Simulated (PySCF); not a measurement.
Gas-phase reaction: 3 Li2 + 3 Cl2 → 2 Li3Cl3

Energies from PySCF, thermal terms from the rigid-rotor harmonic-oscillator model, ideal gas at 1 bar. 'Table' is the NASA 1993 thermochemical table (part measured, part estimated). After a fit of one offset per element over all species, the range-separated, M06-2X, PBE0/def2-QZVP and CCSD(T)/def2-TZVPP enthalpies, where run, lie to one side of the table for Li2 (-29 kJ/mol), Li3Cl3 (+35 kJ/mol): a fault of the table's entry, another state or a shared error of the levels is possible; this was not checked at source. S°(298 K) at PBE0/def2-TZVP differs from the NASA 1993 table for Li3Cl3 (+45 J/mol/K); whether the harmonic model or the table's entry is off was not settled. † marks an energy on the PBE0/def2-TZVP geometry and frequencies; other levels use their own. CCSD(T) freezes the core. All species are closed-shell singlets. For Li the outer core is correlated in a valence basis, which is rough. For this reaction the table lies outside the span of B3LYP, CCSD(T), M06-2X, MP2, PBE0, r2SCAN, ωB97M-V, ωB97X-V in their largest bases here; which side is off was not settled. CCSD(T) isn't extrapolated to the basis-set limit; its ΔH°(298 K) is -2591.2 kJ in def2-SVP and -2505.7 kJ in def2-TZVPP. The harmonic model lacks anharmonicity and excited electronic states, which grow with temperature; levels with a mode under 35 cm⁻¹ are left out. Soft modes under 120 cm⁻¹ make the harmonic entropy rough for Li3Cl3. The table's entry may be an old estimate for Li2, Li3Cl3 (not checked at source).

| level | ΔH°(298 K), kJ | minus table | ΔG°(2500 K), kJ |
|---|---|---|---|
| table | -2657.0 | - | -1252.4 |
| CCSD(T)/def2-SVP† | -2591.2 | 65.8 | -1453.3 |
| CCSD(T)/def2-TZVPP† | -2505.7 | 151.3 | -1367.7 |
| M06-2X/def2-TZVP† | -2539.0 | 118.0 | -1401.0 |
| PBE/def2-TZVP† | -2403.1 | 253.9 | -1265.1 |
| PBE0/def2-SVP† | -2666.0 | -9.0 | -1528.1 |
| PBE0/def2-TZVP | -2467.8 | 189.2 | -1329.9 |
| LDA/def2-TZVP† | -2455.1 | 201.9 | -1317.2 |
| ωB97X-V/def2-TZVP† | -2541.3 | 115.7 | -1403.4 |
